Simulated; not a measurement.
# 1T-NiSeTe monolayer in a perpendicular field

What dipole does a perpendicular field induce in the 1T-NiSeTe monolayer? A positive field points along +c.

Calculated with an electronic-structure code; plane-wave DFT, PBE-D3(BJ), built-in PAW, in the first sound run; inputs show where later runs differ.

## 1. The starting structure

The cell holds 3 atoms: 1 Te, 1 Ni and 1 Se. Cell: a = 3.665 Å, b = 3.665 Å, c = 35.751 Å, α = 90.0°, β = 90.0°, γ = 120.0°. Vacuum lies along c.

## 2. Relaxation

The starting cell is a guess, so the in-plane lattice and the atoms are relaxed first, with the slab cut off from its images along the normal.

Contents of input.yaml:

```yaml
crystal:
  lattice:
    - [3.665, 0.0, 0.0]
    - [-1.8325, 3.1739831049, 0.0]
    - [0.0, 0.0, 35.750884165]
  atoms:
    - { symbol: Te, position: [0.6666666667, 0.3333333333, 0.4671213143] }
    - { symbol: Ni, position: [0.0, 0.0, 0.5051957145] }
    - { symbol: Se, position: [0.3333333333, 0.6666666667, 0.5328786857] }
  periodic: [true, true, false]
kpoints:
  mp_grid: { grid: [12, 12, 1] }
hamiltonian:
  xc: pbe
  dispersion: d3bj
scf:
  occupations: { method: fermi_dirac, width: 0.05 }
  convergence: { dr2_threshold: 1.0e-09 }
relax:
  f_tol: 0.004
  max_steps: 90
  cell: {}
output:
  write_potential: true
  write_density: true
  volumetric_format: npy
```

Run with:

```bash
> dft run input.yaml --threads 4 --pin off --max-ram 6144MiB --backend cpu --events-out ev --progress --plain --runs-dir out
```

Numbers of over 12 decimals in the logs are rounded to 6 here.

Output:

```text
Warning: relax.cell: scf.convergence.dr2_threshold = 1e-9 eV is looser than the 1.96664130923e-10 eV advised for a relaxation that steers and ends on the stress (1e-10 eV for each atom of the cell: 3, times the square of relax.cell.stress_2d_tol = 0.05 N/m over 12.4 Å (the atoms' height at the walk's start and 5 Å past either face), 4.048e-2 GPa, over a crystal's default 0.05). What an SCF threshold leaves in a stress goes as its square root, and in the free energy as the threshold itself, and one threshold admits the most on a small cell: [figures from the program's tests cut] Set scf.convergence.dr2_threshold to 1.96664130923e-10 eV or tighter. [rest of the remark cut]
Engine: dft, x86_64-unknown-linux-gnu
Pseudopotentials: kind: paw
Pseudopotential: Te, paw, valence charge 16, recommended cutoff 420 eV (normal), Te.paw
Pseudopotential: Ni, paw, valence charge 18, recommended cutoff 420 eV (normal), Ni.paw
Pseudopotential: Se, paw, valence charge 16, recommended cutoff 420 eV (normal), Se.paw
Functional definition: PBE
  parameter kappa = 0.804
  parameter beta = 0.066725
  exchange = pbe_x(kappa = kappa, mu = beta*pi^2/3)
  correlation = pbe_c(beta = beta)
Crystal: 3 atoms, lattice volume = 415.877 Å³
Basis set: ecut = 420 eV, 8099 PW (Γ), exchange–correlation on 50×50×480 points (8 copies of the dense FFT grid, shifted against one another)
Bands: 30, of which v1, the nominal top of the filled ones, is band 25 counted from 1 (24 counted from 0)
Symmetry: 6 space group operations
Space group: P3m1 (ITA 156), of the structure as read, at distance tolerance 7.5e-5 Å
k-points: 19 of 144 (time reversal used)
Non-local potential: Te, projectors of the file, l = 0: 2, l = 1: 2, l = 2: 2, l = 3: 2
Non-local potential: Ni, projectors of the file, l = 0: 3, l = 1: 2, l = 2: 3, l = 3: 1
Non-local potential: Se, projectors of the file, l = 0: 2, l = 1: 2, l = 2: 3, l = 3: 1
PAW form: soft (Blöchl's): semilocal exchange-correlation on the pseudo side does not see the compensation charge
PAW one-centre angular grid: Te, 590 points (default); XC on 64 Gauss nodes
PAW one-centre angular grid: Ni, 590 points (default); XC on 64 Gauss nodes
PAW one-centre angular grid: Se, 590 points (default); XC on 64 Gauss nodes
Initial density: superposition of atomic densities (neutral atoms: chi_scale 0, normalization atom), corrected by the library's trained network
Initial wavefunctions: pseudopotential atomic-orbital guess
Functional: x = pbe(κ = 0.804, μ = 0.219515), c = pbe(β = 0.066725)
SCF iter   1: F=—  HF=-18289.977667 eV  |F-HF|=—  |Δ(HF+E_count)|=         —  Δρ=1.71e-3  dr2=1.05e-2  ethr=1.77e-3  ⟨swp⟩=14.9  Hψ=3992  notcnv=0
preconditioner: auto → LDOS  [metal: Δε(μ)=0.039 eV  Ē_g=8.376 eV  σ=0.050 eV  W_gap=0.19  n_scr=20 (ndim 8)  ℏωp=8.5 eV  f_vac=0.821  D(μ)=1.94/eV (n_scr^D=10)  β→1.0]
SCF iter   2: F=—  HF=-18289.971065 eV  |F-HF|=—  |Δ(HF+E_count)|=   6.60e-3  Δρ=1.19e-3  dr2=4.52e-3  ethr=2.10e-5  ⟨swp⟩=4.7  Hψ=1866  notcnv=0  defer=1
SCF iter   3: F=—  HF=-18289.971108 eV  |F-HF|=—  |Δ(HF+E_count)|=   4.30e-5  Δρ=6.96e-4  dr2=1.41e-3  ethr=9.03e-6  ⟨swp⟩=3.6  Hψ=1224  notcnv=0  defer=1
SCF iter   4: F=—  HF=-18289.971010 eV  |F-HF|=—  |Δ(HF+E_count)|=   9.83e-5  Δρ=1.41e-4  dr2=9.68e-5  ethr=2.82e-6  ⟨swp⟩=2.4  Hψ=790  notcnv=0  defer=1
SCF iter   5: F=—  HF=-18289.970983 eV  |F-HF|=—  |Δ(HF+E_count)|=   2.71e-5  Δρ=8.98e-5  dr2=2.24e-5  ethr=1.94e-7  ⟨swp⟩=2.9  Hψ=938  notcnv=0  defer=1
SCF iter   6: F=—  HF=-18289.970976 eV  |F-HF|=—  |Δ(HF+E_count)|=   7.26e-6  Δρ=1.24e-5  dr2=5.38e-7  ethr=4.49e-8  ⟨swp⟩=2.8  Hψ=875  notcnv=0  defer=1
SCF iter   7: F=—  HF=-18289.971008 eV  |F-HF|=—  |Δ(HF+E_count)|=   3.23e-5  Δρ=5.25e-6  dr2=1.03e-7  ethr=1.08e-9  ⟨swp⟩=3.1  Hψ=1224  notcnv=0  defer=1
SCF iter   8: F=—  HF=-18289.971008 eV  |F-HF|=—  |Δ(HF+E_count)|=   6.41e-8  Δρ=1.63e-6  dr2=8.56e-9  ethr=2.06e-10  ⟨swp⟩=2.4  Hψ=859  notcnv=0  defer=1
SCF iter   9: F=—  HF=-18289.971008 eV  |F-HF|=—  |Δ(HF+E_count)|=   7.29e-8  Δρ=4.91e-7  dr2=1.02e-9  ethr=1.71e-11  ⟨swp⟩=3.5  Hψ=1110  notcnv=0  defer=1
SCF iter  10: F=-18289.971008 eV  HF=-18289.971008 eV  |F-HF|=1.79e-9  |Δ(HF+E_count)|=   2.92e-8  Δρ=3.13e-7  dr2=3.09e-10  ethr=2.00e-12  ⟨swp⟩=11.2  Hψ=3971  notcnv=0
SCF 1 converged in 10 iterations: F = -18289.971008 eV  dr2 = 3.09e-10
  greatest PAW one-centre occupation: 1.000 electrons in one spin orbital (limit 2), on the Ni atom at site 1 (counted from 0), in its partial waves of l = 1
relax step   1: F+E_penalty+E_count = -18289.97100829 eV  Δ(F+E_penalty+E_count) = +0.000e0 eV  max|allowed force component| = 1.617e0 eV/Å  Δτ_max = 0.0000 Å  P = +2.515 N/m  Ω = 415.877 Å³  fix = [c, alpha, beta]  reactions: c +0.000 N/m  (10 SCF iters, accepted)
Crystal: 3 atoms, lattice volume = 405.668 Å³
Basis set: ecut = 420 eV, 7811 PW (Γ), exchange–correlation on 50×50×480 points (8 copies of the dense FFT grid, shifted against one another)
Initial density: handed on by an earlier stage of this run
Initial wavefunctions: those handed on with the density
iter 1 solved again at ethr=1.48e-4 eV; its pass at ethr=3.10e-3 eV (dr2=7.42e-2 eV) is discarded
SCF iter   1: F=—  HF=-18290.156541 eV  |F-HF|=—  |Δ(HF+E_count)|=         —  Δρ=5.97e-3  dr2=7.50e-2  ethr=1.48e-4  ⟨swp⟩=3.0  Hψ=4008  notcnv=0
preconditioner: auto → LDOS  [metal: Δε(μ)=0.027 eV  Ē_g=8.078 eV  σ=0.050 eV  W_gap=0.13  n_scr=20 (ndim 8)  ℏωp=8.6 eV  f_vac=0.810  D(μ)=1.90/eV (n_scr^D=10)  β→1.0]
SCF iter   2: F=—  HF=-18290.150143 eV  |F-HF|=—  |Δ(HF+E_count)|=   6.40e-3  Δρ=1.99e-3  dr2=1.27e-2  ethr=1.48e-4  ⟨swp⟩=4.4  Hψ=1396  notcnv=0
SCF iter   3: F=—  HF=-18290.151820 eV  |F-HF|=—  |Δ(HF+E_count)|=   1.68e-3  Δρ=1.54e-3  dr2=7.17e-3  ethr=2.53e-5  ⟨swp⟩=3.9  Hψ=1532  notcnv=0
SCF iter   4: F=—  HF=-18290.150716 eV  |F-HF|=—  |Δ(HF+E_count)|=   1.10e-3  Δρ=3.82e-4  dr2=5.65e-4  ethr=1.43e-5  ⟨swp⟩=2.9  Hψ=1032  notcnv=0
SCF iter   5: F=—  HF=-18290.150672 eV  |F-HF|=—  |Δ(HF+E_count)|=   4.38e-5  Δρ=1.13e-4  dr2=3.77e-5  ethr=1.13e-6  ⟨swp⟩=2.7  Hψ=1185  notcnv=0
SCF iter   6: F=—  HF=-18290.150636 eV  |F-HF|=—  |Δ(HF+E_count)|=   3.60e-5  Δρ=2.31e-5  dr2=3.00e-6  ethr=7.55e-8  ⟨swp⟩=2.2  Hψ=786  notcnv=0
SCF iter   7: F=—  HF=-18290.150664 eV  |F-HF|=—  |Δ(HF+E_count)|=   2.83e-5  Δρ=7.60e-6  dr2=2.89e-7  ethr=6.01e-9  ⟨swp⟩=3.5  Hψ=1117  notcnv=0
SCF iter   8: F=—  HF=-18290.150665 eV  |F-HF|=—  |Δ(HF+E_count)|=   2.62e-7  Δρ=1.98e-6  dr2=3.05e-8  ethr=5.79e-10  ⟨swp⟩=2.4  Hψ=1074  notcnv=0  defer=1
[...]
SCF iter   6: F=—  HF=-18290.161286 eV  |F-HF|=—  |Δ(HF+E_count)|=   3.02e-5  Δρ=8.90e-6  dr2=4.47e-7  ethr=1.88e-9  ⟨swp⟩=3.3  Hψ=1105  notcnv=0
SCF iter   7: F=—  HF=-18290.161286 eV  |F-HF|=—  |Δ(HF+E_count)|=   1.32e-7  Δρ=4.94e-6  dr2=6.83e-8  ethr=8.94e-10  ⟨swp⟩=2.2  Hψ=847  notcnv=0
SCF iter   8: F=—  HF=-18290.161286 eV  |F-HF|=—  |Δ(HF+E_count)|=   1.56e-7  Δρ=5.23e-7  dr2=1.14e-9  ethr=1.37e-10  ⟨swp⟩=2.9  Hψ=977  notcnv=0
SCF iter   9: F=-18290.161286 eV  HF=-18290.161286 eV  |F-HF|=5.45e-9  |Δ(HF+E_count)|=   1.51e-9  Δρ=2.72e-7  dr2=2.27e-10  ethr=2.00e-12  ⟨swp⟩=11.3  Hψ=4088  notcnv=0
SCF 3 converged in 9 iterations: F = -18290.161286 eV  dr2 = 2.27e-10
relax step   3: F+E_penalty+E_count = -18290.16128625 eV  Δ(F+E_penalty+E_count) = -1.062e-2 eV  max|allowed force component| = 1.330e-1 eV/Å  Δτ_max = 0.0133 Å  P = -0.412 N/m  Ω = 401.776 Å³  energy of the carried Pulay correction = +4.050e-4 eV  fix = [c, alpha, beta]  reactions: c -0.000 N/m  (9 SCF iters, accepted)
[...]
relax step   4: F+E_penalty+E_count = -18290.16310920 eV  Δ(F+E_penalty+E_count) = -1.823e-3 eV  max|allowed force component| = 8.068e-3 eV/Å  Δτ_max = 0.0086 Å  P = +0.038 N/m  Ω = 399.453 Å³  energy of the carried Pulay correction = +4.731e-4 eV  fix = [c, alpha, beta]  reactions: c +0.000 N/m  (8 SCF iters, accepted)
[...]
relax step   5: F+E_penalty+E_count = -18290.16311270 eV  Δ(F+E_penalty+E_count) = -3.495e-6 eV  max|allowed force component| = 1.942e-3 eV/Å  Δτ_max = 0.0004 Å  P = +0.005 N/m  Ω = 399.640 Å³  energy of the carried Pulay correction = +4.676e-4 eV  fix = [c, alpha, beta]  reactions: c +0.000 N/m  (6 SCF iters, accepted)
Initial wavefunctions: pseudopotential atomic-orbital guess (no wavefunctions were taken with the density)
iter 1 solved again at ethr=1.49e-6 eV; its pass at ethr=3.10e-3 eV (dr2=7.43e-4 eV) is discarded
SCF iter   1: F=—  HF=-18290.162655 eV  |F-HF|=—  |Δ(HF+E_count)|=         —  Δρ=1.56e-5  dr2=2.16e-7  ethr=1.49e-6  ⟨swp⟩=5.5  Hψ=5883  notcnv=0
eigensolver tolerance schedule: the retry pair's looser diagonalisation over-reported the residual by 3444.24 of it (diagonalisation noise at an unbounded share of the residual, at the tolerance the schedule requests for it); recorded, not acted on — ethr = c·dr2/N_el stays at c = 1.0e-1
preconditioner: auto → LDOS  [metal: Δε(μ)=0.042 eV  Ē_g=8.198 eV  σ=0.050 eV  W_gap=0.21  n_scr=20 (ndim 8)  ℏωp=8.7 eV  f_vac=0.812  D(μ)=1.88/eV (n_scr^D=10)  β→1.0]
SCF iter   2: F=—  HF=-18290.162658 eV  |F-HF|=—  |Δ(HF+E_count)|=   2.56e-6  Δρ=9.36e-5  dr2=2.50e-5  ethr=4.31e-10  ⟨swp⟩=5.2  Hψ=1974  notcnv=0
SCF iter   3: F=—  HF=-18290.162652 eV  |F-HF|=—  |Δ(HF+E_count)|=   5.73e-6  Δρ=2.27e-5  dr2=2.22e-6  ethr=4.31e-10  ⟨swp⟩=3.3  Hψ=1234  notcnv=0
SCF iter   4: F=—  HF=-18290.162655 eV  |F-HF|=—  |Δ(HF+E_count)|=   3.09e-6  Δρ=2.39e-5  dr2=1.53e-6  ethr=4.31e-10  ⟨swp⟩=3.0  Hψ=1252  notcnv=0
SCF iter   5: F=—  HF=-18290.162655 eV  |F-HF|=—  |Δ(HF+E_count)|=   1.34e-7  Δρ=1.92e-6  dr2=1.91e-8  ethr=4.31e-10  ⟨swp⟩=3.0  Hψ=1258  notcnv=0
iter 6 met the thresholds in force, and the SCF goes on: an eigenvalue changes by 8.50 meV, over its tolerance of 1.09 meV (output.eigenvalues, Limitations)
SCF iter   6: F=-18290.162655 eV  HF=-18290.162655 eV  |F-HF|=1.03e-7  |Δ(HF+E_count)|=   4.19e-7  Δρ=3.69e-7  dr2=4.61e-10  ethr=2.00e-12  ⟨swp⟩=15.5  Hψ=5360  notcnv=0
iter 7 met the thresholds in force, and the SCF goes on: an eigenvalue changes by 2.42 meV, over its tolerance of 1.05 meV (output.eigenvalues, Limitations)
SCF iter   7: F=-18290.162655 eV  HF=-18290.162655 eV  |F-HF|=1.10e-9  |Δ(HF+E_count)|=   1.02e-7  Δρ=1.24e-7  dr2=1.19e-10  ethr=1.00e-12  ⟨swp⟩=10.9  Hψ=4055  notcnv=0
Mixer restart at iter 7: flushing history
SCF iter   8: F=-18290.162655 eV  HF=-18290.162655 eV  |F-HF|=1.63e-8  |Δ(HF+E_count)|=   2.46e-9  Δρ=1.29e-6  dr2=1.66e-8  ethr=1.00e-12  ⟨swp⟩=2.1  Hψ=884  notcnv=0  κ⁻¹=1.0e0(r=1)
SCF iter   9: F=-18290.162655 eV  HF=-18290.162655 eV  |F-HF|=2.26e-10  |Δ(HF+E_count)|=   1.17e-9  Δρ=9.86e-8  dr2=1.12e-10  ethr=1.00e-12  ⟨swp⟩=9.9  Hψ=4373  notcnv=0
SCF 6 converged in 9 iterations: F = -18290.162655 eV  dr2 = 1.12e-10
relax step   6: F+E_penalty+E_count = -18290.16265533 eV  Δ(F+E_penalty+E_count) = +4.574e-4 eV  max|allowed force component| = 2.016e-3 eV/Å  Δτ_max = 0.0000 Å  P = +0.006 N/m  Ω = 399.640 Å³  fix = [c, alpha, beta]  reactions: c +0.000 N/m  stress off target by 6.02e-3 N/m on what of the cell is left free  SCF on the basis re-selected at this cell (its energy is not comparable with the rows above)  (9 SCF iters)
basis re-selected at this cell: Δ(F+E_penalty+E_count) = +4.574e-4 eV, ΔP = +0.001 N/m vs the last step (what re-selecting the basis moved, of the pressure what is left beyond the Pulay correction that the steps carried, after the strain that the cell walked since its last selection, with what the two solves' SCF thresholds leave and, on support functions, any second-order correction that the steps lacked; it is no m [...]
SCF converged after 9 iterations
an eigenvalue changed by more than its tolerance at an iteration that met the thresholds in force, so the SCF went on 2 times, its first undamped step at iteration 7: the last check found none over its tolerance
Free energy (F): -18290.162655 eV
Harris-Foulkes:  -18290.162655 eV  (|F-HF|=2.26e-10)
Internal energy: -18290.148080 eV  (E = F + TS)
E sigma→0 (E₀):  -18290.155367 eV
Entropy (-TS):   -0.014576 eV (-4.859 meV/atom)
Fermi energy:    -4.773761 eV
--- Per-component energies (eV) ---
  E_band       = -1784.326951
  E_kinetic    = 581.954599
  E_local      = -161369.851748  (includes V_loc(G=0)·N_el)
  E_nonlocal   = -269.644852
  E_hartree    = 80136.341760
  E_xc         = -313.114592
  E_vxc        = -311.428550  (∫ρ·V_xc dr)
  E_paw        = -8204.370613  (= ΣΔE_a)
  E_vpaw       = -688.038849  (= ΣTr[D̂ρ^β])
  E_aug_tail   = -0.000231  (compensation charges beyond the density's cutoff)
  E_ewald      = 71149.421688
  E_disp       = -0.884090  (pairwise vdW)
  E_smearing   = -0.014576  (= −TS)
  E_closure    = -0.000000  (closes the sum)
  Σ components = -18290.162655   (vs F -18290.162655, Δ=0.00e0)
--- Forces (eV/Å), atoms counted from 1 ---
  atom   1  Te     0.00000000     0.00000000     0.00102392
  atom   2  Ni     0.00000000    -0.00000000    -0.00201673
  atom   3  Se     0.00000000     0.00000000     0.00098947
  max |Σ_I F_I| component: 3.35e-6 eV/Å
--- 2D stress c σ (N/m, compression-positive) ---
        0.006019      -0.000000       0.000000
        0.000000       0.006019      -0.000000
        0.000000      -0.000000       0.000000
  P = ½ c Tr σ = 0.0060 N/m
--- Band table (eV; the first three rows and the last of 19) ---
  k-point 0: bands = [... 21 lower, -6.7017, -5.5969, -4.3828, -4.3828, -2.8310, -2.8310, -1.0670, -0.1965, ... 1 higher]
  k-point 1: bands = [... 21 lower, -6.7118, -5.5250, -4.8267, -4.5265, -3.3499, -2.9032, -0.9249, -0.0616, ... 1 higher]
  k-point 2: bands = [... 21 lower, -6.8078, -5.7334, -5.2217, -4.9119, -4.2676, -3.0495, -0.5920, 0.2521, ... 1 higher]
  k-point 18: bands = [... 21 lower, -7.7085, -6.9430, -6.4750, -6.3132, -4.7659, -4.0058, 0.0914, 1.6491, ... 1 higher]
  the weakly bound empty levels are not read free of the cell's end (no_gap_told)
--- Relaxed structure (5 steps of the walk, 5 accepted, 1 SCFs on fresh bases) ---
  F+E_penalty+E_count = -18290.16265533 eV   max|allowed force component| = 2.016e-3 eV/Å   (the final SCF, on the basis selected at the relaxed cell)
  cell:  # Å, volume = 399.6404 Å³
    - [3.592742, 0, 0]
    - [-1.796371, 3.111405, 0]
    - [0, 0, 35.750884165]
  atoms:
    - { symbol: Te, position: [0.666667, 0.333333, 0.463224] }
    - { symbol: Ni, position: [-1.9266852930263575e-18, -5.504815122932431e-19, 0.503875] }
    - { symbol: Se, position: [0.333333, 0.666667, 0.538096] }
```

Elapsed: 24 s, on 4 threads of Intel Xeon Platinum 8559C (Emerald Rapids), shared host; peak memory 0.86 GiB.

Relaxation path:

```csv
step,energy less that of the first step (eV),largest force component (eV/Å),volume (Å³)
1,0.0000,1.6167,415.88
2,-0.1797,0.3355,405.67
3,-0.1903,0.1330,401.78
4,-0.1921,0.0081,399.45
5,-0.1921,0.0019,399.64
6*,-0.1916,0.0020,399.64
```

Relaxation steps marked * repeat the geometry before them on a plane-wave basis chosen anew for their cell, so energy and pressure can jump there.

Forces are held to the 6 operations that the run works with; a distortion that breaks them can't arise in this run.

| cell as run | before | after | change |
| --- | --- | --- | --- |
| a (Å) | 3.665 | 3.593 | -2.0 % |
| b (Å) | 3.665 | 3.593 | -2.0 % |

The atoms that moved most (Å, along periodic axes as changes of fractional coordinates times the final cell, across vacuum about the mean position):

```csv
atom,dx,dy,dz,length
Se3,0.000,0.000,0.187,0.187
Te1,0.000,0.000,-0.139,0.139
Ni2,0.000,0.000,-0.047,0.047
```

Final coordinates:

```xyz
3
Lattice="3.5927 0.0000 0.0000 -1.7964 3.1114 0.0000 0.0000 0.0000 35.7509" Properties=species:S:1:pos:R:3
Te    1.7964    1.0371   16.5607
Ni    0.0000    0.0000   18.0140
Se    0.0000    2.0743   19.2374
```

This step gave:

```
energy at zero smearing : -18290.1554 eV
```

The lattice constant a goes from 3.665 to 3.593 Å.

(Continued in part 2 of 3.)

[Logs are printed without paths, hosts, clocks, repeated set-up lines and the standing remarks that a program may print on its own settings, such as how far it seeks lower states.]

[Hosts, paths, dates, database ids (printed as entryN), source tags and the programs' standing remarks are cut or masked in the printed files.]

[Maps of the electrostatic potential energy from the program leave out the sawtooth potential of an applied field or a dipole correction, so their vacuum need not be flat; planar profiles and work functions include it.]
